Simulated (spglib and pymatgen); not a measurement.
Space group Amm2 (No. 38); a = 4.5158 Å, b = 4.5497 Å, c = 17.3039 Å, α = 90.00°, β = 90.00°, γ = 90.00°

| atom | site | symmetry | x | y | z |
|---|---|---|---|---|---|
| Pr | 2b | mm2 | 0.5000 | 0.5000 | 0.3987 |
| Pr | 2a | mm2 | 0.0000 | 0.0000 | 0.1083 |
| Co | 2b | mm2 | 0.5000 | 0.5000 | 0.1962 |
| Sn | 2b | mm2 | 0.5000 | 0.5000 | 0.0535 |
| Sn | 2a | mm2 | 0.0000 | 0.0000 | 0.4430 |
| Sn | 2b | mm2 | 0.5000 | 0.5000 | 0.7598 |
| Sn | 2a | mm2 | 0.0000 | 0.0000 | 0.7588 |

**Question.** Which reflections appear in the electron diffraction pattern down [010]?

**Answer.** one of each Friedel pair, out to 0.56 1/Å (kinematic intensities, thin crystal, no double diffraction; above 0.5 % of the strongest):

```json
[
 {"hkl": "002", "g (1/Å)": "0.116", "d (Å)": "8.652", "I (%)": "0.5"},
 {"hkl": "100", "g (1/Å)": "0.221", "d (Å)": "4.516", "I (%)": "1.9"},
 {"hkl": "004", "g (1/Å)": "0.231", "d (Å)": "4.326", "I (%)": "0.9"},
 {"hkl": "102", "g (1/Å)": "0.250", "d (Å)": "4.003", "I (%)": "3.0"},
 {"hkl": "1 0 -2", "g (1/Å)": "0.250", "d (Å)": "4.003", "I (%)": "3.0"},
 {"hkl": "104", "g (1/Å)": "0.320", "d (Å)": "3.124", "I (%)": "0.5"},
 {"hkl": "1 0 -4", "g (1/Å)": "0.320", "d (Å)": "3.124", "I (%)": "0.5"},
 {"hkl": "006", "g (1/Å)": "0.347", "d (Å)": "2.884", "I (%)": "54"},
 {"hkl": "106", "g (1/Å)": "0.411", "d (Å)": "2.431", "I (%)": "36"},
 {"hkl": "1 0 -6", "g (1/Å)": "0.411", "d (Å)": "2.431", "I (%)": "36"},
 {"hkl": "200", "g (1/Å)": "0.443", "d (Å)": "2.258", "I (%)": "100"},
 {"hkl": "008", "g (1/Å)": "0.462", "d (Å)": "2.163", "I (%)": "2.7"},
 {"hkl": "108", "g (1/Å)": "0.513", "d (Å)": "1.951", "I (%)": "11"},
 {"hkl": "1 0 -8", "g (1/Å)": "0.513", "d (Å)": "1.951", "I (%)": "11"},
 {"hkl": "206", "g (1/Å)": "0.562", "d (Å)": "1.778", "I (%)": "24"},
 {"hkl": "2 0 -6", "g (1/Å)": "0.562", "d (Å)": "1.778", "I (%)": "24"}
]
```

Structure: Materials Project mp-1219962, relaxed with DFT. (spglib and pymatgen; tolerance 0.01 Å.)
